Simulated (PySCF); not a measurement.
Gas-phase reaction: 2 SbH3 + 3 Br2 ⇌ 2 SbBr3 + 3 H2

Method: PySCF energies (xtb for GFN2) plus ideal-gas RRHO corrections (1 bar). † marks an energy on the PBE0/def2-TZVP geometry and frequencies; other levels use their own. MP2 and CCSD(T) freeze the core. All species are closed-shell singlets. Sb: scalar-relativistic def2 core potential, no spin-orbit coupling. Br: all electrons, no relativistic terms. MP2 isn't extrapolated to the basis-set limit; its ΔH°(298 K) is -744.8 kJ in def2-SVP and -780.2 kJ in def2-TZVPP. CCSD(T) isn't extrapolated to the basis-set limit; its ΔH°(298 K) is -670.6 kJ in def2-SVP and -698.0 kJ in def2-TZVPP. The harmonic model lacks anharmonicity and excited electronic states, which grow with temperature; levels with a mode under 35 cm⁻¹ are left out. Soft modes under 120 cm⁻¹ make the harmonic entropy rough for SbBr3.

| level | ΔE electronic, kJ | ΔH°(298 K), kJ | ΔS°(298 K), J/K | ΔG°(600 K), kJ |
|---|---|---|---|---|
| CCSD(T)/def2-SVP† | -671 | -671 | -60 | -641 |
| CCSD(T)/def2-TZVPP† | -698 | -698 | -60 | -668 |
| GFN2-xTB | -721 | -721 | -47 | -698 |
| MP2/def2-TZVPP† | -780 | -780 | -60 | -750 |
| PBE/def2-SVP | -695 | -693 | -54 | -666 |
| PBE/def2-TZVP† | -720 | -720 | -60 | -690 |
| PBE0/def2-TZVP | -720 | -719 | -60 | -689 |
| r2SCAN/def2-TZVP† | -767 | -767 | -60 | -737 |
ΔH° is lowest at MP2/def2-TZVPP† and highest at CCSD(T)/def2-SVP†. No reference value is set beside these.
